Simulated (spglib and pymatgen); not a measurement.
Y₃TlC in Pm-3m

Space group Pm-3m (No. 221); a = b = c = 4.910 Å, α = β = γ = 90.00°

```tsv
atom	site	symmetry	x	y	z
Y	3c	4/mm.m	0.0000	0.5000	0.5000
Tl	1a	m-3m	0.0000	0.0000	0.0000
C	1b	m-3m	0.5000	0.5000	0.5000
```

Problem. List all atoms of the conventional cell.

Solution. 5 atoms, in fractional coordinates:

```json
[
 {"atom": "Y", "x": "0.0000", "y": "0.5000", "z": "0.5000"},
 {"atom": "Y", "x": "0.5000", "y": "0.0000", "z": "0.5000"},
 {"atom": "Y", "x": "0.5000", "y": "0.5000", "z": "0.0000"},
 {"atom": "Tl", "x": "0.0000", "y": "0.0000", "z": "0.0000"},
 {"atom": "C", "x": "0.5000", "y": "0.5000", "z": "0.5000"}
]
```

Structure: Materials Project mp-9960, relaxed with DFT. Analysis: spglib and pymatgen, 0.01 Å.
